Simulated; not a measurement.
DFT, PBE, plane waves, the program's default PAW files: SrVO3, atoms displaced (from the phase in space group 221, mp-18717) (O3VSr), 5 atoms, spin-polarised from a ferromagnetic start (2 μB on V). Basis and mesh were picked for this test and aren't claimed converged.

```yaml
cell: 3.90, 3.90, 3.90 Å; 90, 90, 90°
distance_to_the_nearest_atom: 1.91 to 2.67 Å
task: single point
k mesh: 6×6×6
hamiltonian.xc: pbe
kind_of_files: paw
scf.occupations.method: fermi_dirac
scf.occupations.width: 0.05 eV
output.forces: true
magnetization.spin_polarized: true
binding of workers (--pin): off
k-point pools (--kpoint-pools): 1
memory maximum (--max-ram): 8GiB
accuracy: medium (default)
basis.precision: auto (default)
basis.xc_grid: 2 (default)
scf.eigensolver.kind: auto (default)
scf.convergence.dr2_threshold: 1e-07 (default)
scf.lower_state_search: light (default)
k-points after symmetry (for each spin): 112
bands_at_the_start: 27
electrons: 41
plane waves at Γ: 1189
cutoff (eV): 420
FFT grid: 27×27×27
symmetry_operations: 1
```

Settings of this run: scf.mixing.algorithm = broyden, scf.mixing.preconditioner = auto, scf.mixing.beta = 0.1, scf.algorithm = auto; 4 threads.

| iteration | dr2 (eV) | Hψ |
|---|---|---|
| 1 | 1.59e0 | 29187 |
| 2 | 1.33e0 | 8670 |
| 3 | 3.05e-1 | 11101 |
| 4 | 1.96e-1 | 8274 |
| 5 | 3.99e-2 | 12199 |
| 6 | 1.86e-2 | 12576 |
| 7 | 5.45e-3 | 12007 |
| 8 | 1.06e-3 | 12446 |
| 9 | 2.45e-4 | 8348 |
| 10 | 1.11e-4 | 10359 |
| 11 | 2.60e-4 | 10518 |
| 12 | 9.95e-5 | 7793 |
| 13 | 1.09e-5 | 10146 |
| 14 | 8.96e-6 | 10148 |
| 15 | 1.72e-6 | 10672 |
| 16 | 7.18e-7 | 6225 |
| 17 | 4.19e-7 | 10161 |
| 18 | 3.53e-7 | 6115 |
| 19 | 1.16e-7 | 10734 |
| 20 | 8.91e-8 | 9996 |
| 21 | 6.20e-8 | 6398 |
| 22 | 2.57e-8 | 10270 |
| 23 | 1.10e-8 | 11378 |
| 24 | 8.42e-9 | 17641 |
| 25 | 3.34e-9 | 11780 |
| 26 | 4.57e-9 | 11556 |
| 27 | 2.80e-9 | 11557 |
| 28 | 3.32e-9 | 11595 |

It converged after 28 SCF iterations (all cycles of the run, searches included).

Question: The cycle is slow. Which setting should be changed?

Answer: This is not unique; one that fits is scf.mixing.beta = 1 (12 SCF iterations (all cycles of the run, searches included)) or scf.mixing.beta = 0.7 (14 SCF iterations (all cycles of the run, searches included)), all else kept. The other changes of this size gave: scf.mixing.beta = not set (19); scf.mixing.beta = 0.3 (19). The first change moves the result by: energy under 0.001 meV/atom, forces (largest component) 0.025 meV/Å, magnetization under 0.001 μB/atom, absolute magnetization under 0.001 μB/atom. Counts are of single runs.

Keys are those of the program.
